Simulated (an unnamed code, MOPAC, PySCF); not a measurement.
Isomers of C4H6: 1 is C=CC=C, 2 is CC#CC; one conformer of each (the lowest of an xTB search), B3LYP-D3(BJ)/def2-TZVP minima.
Isomer 1 (charge 0, multiplicity 1):
| atom | x (Å) | y (Å) | z (Å) |
|---|---|---|---|
| C | -1.8347 | -0.1674 | 0.0359 |
| C | -0.5745 | -0.1899 | -0.4009 |
| C | 0.5745 | 0.1899 | 0.4009 |
| C | 1.8347 | 0.1674 | -0.0359 |
| H | -2.6613 | -0.4594 | -0.5976 |
| H | -2.0758 | 0.1457 | 1.0452 |
| H | -0.3673 | -0.5091 | -1.4186 |
| H | 0.3673 | 0.5091 | 1.4187 |
| H | 2.6613 | 0.4594 | 0.5976 |
| H | 2.0758 | -0.1457 | -1.0452 |
Isomer 2 (charge 0, multiplicity 1):
```xyz
10

C      2.0470     0.1797     0.0832
C      0.5978     0.0524     0.0243
C     -0.5978    -0.0526    -0.0243
C     -2.0470    -0.1797    -0.0832
H      2.5372    -0.6857    -0.3683
H      2.3861     1.0706    -0.4503
H      2.3939     0.2578     1.1160
H     -2.3664    -0.6087    -1.0357
H     -2.4184    -0.8267     0.7147
H     -2.5324     0.7930     0.0235
```

No zero-point or thermal terms.

Rows in STO-3G carry no dispersion term and start afresh at each structure. The state that PM3 reach isn't checked.

Codes used: unnamed code (Gaussian orbitals); MOPAC for PM3 (differences of heats of formation); PySCF for M06-2X, STO-3G rows, the dispersion terms. Each number belongs to the level named beside it.

Question: One of these levels gives 6.31 kcal/mol for the electronic energy of isomer 2 less that of isomer 1. Which?
A) M06-2X/def2-TZVPP
B) BHLYP-D3(BJ)/def2-TZVPP
C) PM3
D) HF/STO-3G

Answer: A, M06-2X/def2-TZVPP. The others give -0.89 (PM3), -11.81 (HF/STO-3G), 9.45 (BHLYP-D3(BJ)/def2-TZVPP)

The unnamed code is a first-principles code.
